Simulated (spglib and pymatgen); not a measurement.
# LiGaBH3O5 in Cc

Space group Cc (No. 9); a = 4.8226 Å, b = 8.3413 Å, c = 11.7145 Å, α = 90.00°, β = 91.39°, γ = 90.00°

```tsv
atom	site	symmetry	x	y	z
Li	4a	1	0.4923	0.5015	0.1519
Ga	4a	1	0.4956	0.1651	0.7686
B	4a	1	0.4930	0.1670	0.2153
H	4a	1	0.1510	0.3869	0.4561
H	4a	1	0.0089	0.1123	0.4607
H	4a	1	0.1737	0.0534	0.9611
O	4a	1	0.0043	0.0004	0.4870
O	4a	1	0.4844	0.1667	0.9259
O	4a	1	0.1330	0.5238	0.2121
O	4a	1	0.1369	0.1915	0.7154
O	4a	1	0.2089	0.1677	0.2178
```

Q: Decompose the zone-centre vibrations into irreducible representations and say which are IR or Raman active.

A: Point group m, 22 atoms in the primitive cell, 66 modes. Γ = 33A' + 33A''. Acoustic: 2A' + A''. IR active: 31A' + 32A''. Raman active: 31A' + 32A''. Silent: none. (Labels as in phonopy's character tables, standard setting.)

Coordinates from mp-1222409 of the Materials Project (computed, not measured). By spglib and pymatgen, symprec 0.01 Å.
